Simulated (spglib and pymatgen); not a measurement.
A powder of SrAsPt is hexagonal.

Simulated powder pattern, Cu Kα, λ = 1.54184 Å (kinematic, ideal powder, no thermal factors, no anomalous dispersion; the 18 strongest lines at most, above 1 %, up to 2θ = 90°):

```json
[
 {"2θ (°)": "19.59", "I/Imax (%)": "35"},
 {"2θ (°)": "24.14", "I/Imax (%)": "4.2"},
 {"2θ (°)": "26.09", "I/Imax (%)": "32"},
 {"2θ (°)": "31.27", "I/Imax (%)": "100"},
 {"2θ (°)": "38.52", "I/Imax (%)": "12"},
 {"2θ (°)": "39.78", "I/Imax (%)": "22"},
 {"2θ (°)": "42.46", "I/Imax (%)": "56"},
 {"2θ (°)": "47.17", "I/Imax (%)": "22"},
 {"2θ (°)": "50.52", "I/Imax (%)": "5.6"},
 {"2θ (°)": "53.67", "I/Imax (%)": "22"},
 {"2θ (°)": "59.59", "I/Imax (%)": "41"},
 {"2θ (°)": "66.94", "I/Imax (%)": "11"},
 {"2θ (°)": "68.07", "I/Imax (%)": "4.8"},
 {"2θ (°)": "70.73", "I/Imax (%)": "19"},
 {"2θ (°)": "77.48", "I/Imax (%)": "5.3"},
 {"2θ (°)": "77.70", "I/Imax (%)": "9.7"},
 {"2θ (°)": "81.07", "I/Imax (%)": "4.7"},
 {"2θ (°)": "82.57", "I/Imax (%)": "6.4"}
]
```

Q: Assign Miller indices and find the cell.

A: Centring P, a = b = 4.2575 Å, c = 9.0635 Å, α = β = 90.00°, γ = 120.00°. Lines: 19.59° (0002), 24.14° (1 0 -1 0), 26.09° (1 0 -1 1), 31.27° (1 0 -1 2), 38.52° (1 0 -1 3), 39.78° (0004), 42.46° (1 1 -2 0), 47.17° (1 1 -2 2), 50.52° (2 0 -2 1), 53.67° (2 0 -2 2), 59.59° (1 1 -2 4), 66.94° (1 0 -1 6), 68.07° (2 1 -3 1), 70.73° (2 1 -3 2), 77.48° (1 1 -2 6), 77.70° (3 0 -3 0), 81.07° (3 0 -3 2), 82.57° (2 0 -2 6). The structure behind the pattern has space group P6₃/mmc (No. 194); the lines alone need not fix it.

Structure: Materials Project mp-8456, relaxed with DFT. Worked out with spglib and pymatgen to 0.01 Å.
